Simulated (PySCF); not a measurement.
Gas-phase reaction: SiF4 + 3 CClF3 → SiCl3F + 3 CF4

Energies from PySCF, thermal terms from the rigid-rotor harmonic-oscillator model, ideal gas at 1 bar. † marks an energy on the PBE0/def2-TZVP geometry and frequencies; other levels use their own. 6-31G* has spherical d functions here. All species are closed-shell singlets. B3LYP is the form with VWN-RPA correlation.

B3LYP/def2-TZVP† gives ΔH°(298 K) = 43 kJ.

Question: What do LDA/def2-TZVP†, B3LYP/6-31G*, r2SCAN/def2-TZVP† give?

Answer: LDA/def2-TZVP†: 21 kJ; B3LYP/6-31G*: -15 kJ; r2SCAN/def2-TZVP†: 28 kJ. For scale, ΔH°(298 K) is 43 kJ at this level, 24 kJ at ωB97M-V/def2-TZVP†, and runs from -83 to 61 kJ over the 20 levels computed.
